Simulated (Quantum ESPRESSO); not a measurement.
**Variants of one calculation on Ca₂GePd₃ (R-3m, 6 atoms in the cell)**

```yaml
crystal:
  lattice:
    - [2.80569, -1.61987, 4.12498]
    - [0.00000, 3.23973, 4.12498]
    - [-2.80569, -1.61987, 4.12498]
  atoms:
    - { symbol: Ca, position: [0.87205, 0.87205, 0.87205] }
    - { symbol: Ca, position: [0.12795, 0.12795, 0.12795] }
    - { symbol: Ge, position: [0.50000, 0.50000, 0.50000] }
    - { symbol: Pd, position: [0.50000, 0.50000, 0.00000] }
    - { symbol: Pd, position: [0.00000, 0.50000, 0.50000] }
    - { symbol: Pd, position: [0.50000, 0.00000, 0.50000] }
```

Base run A: PBEsol, PseudoDojo standard norm-conserving (PBESOL) pseudopotentials in Quantum ESPRESSO 7.5, self-consistent single point.

Its settings: ecutwfc = 85 Ry; occupations = smearing; smearing = fd; degauss = 0.0073499 Ry; potentials = {Ca: Ca.upf, Ge: Ge.upf, Pd: Pd.upf}; K_POINTS = automatic 4 4 4 0 0 0; conv_thr = 1e-10 Ry; mixing_beta = 0.4.

The starting cell comes from a database of computed structures (which also holds hypothetical and non-ambient phases and stackings), without a prior relaxation at this level. Spin polarisation is off.

ΔF is the free energy per atom less that of run A. 

Run A gave: pressure (GPa) -2.69; largest force (eV/Å) 0.025; k-points 13; rough core time (s) 200.

Runs:
- B: nosym: default → true
- C: conv_thr: 1e-10 Ry → 0.00073 Ry
- D: K_POINTS: automatic 4 4 4 0 0 0 → automatic 3 3 3 0 0 0
- E: smearing: fd → gauss; degauss: 0.0073499 Ry → 0.0036749 Ry
- F: ecutrho: default → 340 Ry
- G: mixing_ndim: default → 16
- H: conv_thr: 1e-10 Ry → 1e-11 Ry

Question: What does run C change against A?

Answer: The free energy hardly moves (within 1 meV/atom), the pressure goes from -2.69 to -0.96 GPa and the largest force goes from 0.025 to 0.033 eV/Å.

Question: What does run E change against A?

Answer: The free energy rises by 10.1 meV/atom, the pressure stays at -2.69 GPa and the largest force goes from 0.025 to 0.056 eV/Å.

| run | ΔF (meV/atom) | pressure (GPa) | largest force (eV/Å) | k-points | rough core time (s) |
|---|---|---|---|---|---|
| A | 0.00 | -2.69 | 0.025 | 13 | 200 |
| B | 0.00 | -2.69 | 0.025 | 36 | 500 |
| C | 0.25 | -0.96 | 0.033 | 13 | 100 |
| D | 30.3 | -2.67 | 0.003 | 6 | 80 |
| E | 10.1 | -2.69 | 0.056 | 13 | 200 |
| F | 0.00 | -2.69 | 0.025 | 13 | 200 |
| G | 0.00 | -2.69 | 0.025 | 13 | 200 |
| H | 0.00 | -2.69 | 0.025 | 13 | 200 |
